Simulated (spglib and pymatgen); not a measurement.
MoWS$_{4}$ in P3m1

Space group P3m1 (No. 156); a = 3.185 Å, b = 3.185 Å, c = 21.614 Å, α = 90.00°, β = 90.00°, γ = 120.00°

```json
[
 {"atom": "Mo", "site": "1b", "symmetry": "3m.", "x": "0.3333", "y": "0.6667", "z": "0.1511"},
 {"atom": "W", "site": "1c", "symmetry": "3m.", "x": "0.6667", "y": "0.3333", "z": "0.4508"},
 {"atom": "S", "site": "1b", "symmetry": "3m.", "x": "0.3333", "y": "0.6667", "z": "0.5229"},
 {"atom": "S", "site": "1c", "symmetry": "3m.", "x": "0.6667", "y": "0.3333", "z": "0.0794"},
 {"atom": "S", "site": "1c", "symmetry": "3m.", "x": "0.6667", "y": "0.3333", "z": "0.2228"},
 {"atom": "S", "site": "1b", "symmetry": "3m.", "x": "0.3333", "y": "0.6667", "z": "0.3786"}
]
```

Task: How many optical modes are there at Γ, of which symmetry, and which show in IR and Raman spectra?

Result: Point group 3m, 6 atoms in the primitive cell, 18 modes. Γ = 6A1 + 6E. Acoustic: A1 + E. IR active: 5A1 + 5E. Raman active: 5A1 + 5E. Silent: none. (Labels as in phonopy's character tables, standard setting.)

Task: Which tensor components does the point group allow?

Result: 
```
Property                                                                                              Result
------------------------  ----------------------------------------------------------------------------------
Point group                                                                                               3m
Centre of inversion                                                                                       no
Chiral (Sohncke) group                                                                                    no
Spontaneous polarisation                                                               allowed, components z
Dielectric tensor                                                      2 independent; non-zero ε11, ε22, ε33
Piezoelectric tensor                          4 independent; non-zero d15, d16, d21, d22, d24, d31, d32, d33
Elastic tensor            6 independent; non-zero C11, C12, C13, C14, C22, C23, C24, C33, C44, C55, C56, C66
```

(Cartesian frame: a along x, b in the xy plane; Voigt indices.)

Coordinates from mp-1023954 of the Materials Project (computed, not measured). By spglib and pymatgen, symprec 0.01 Å.
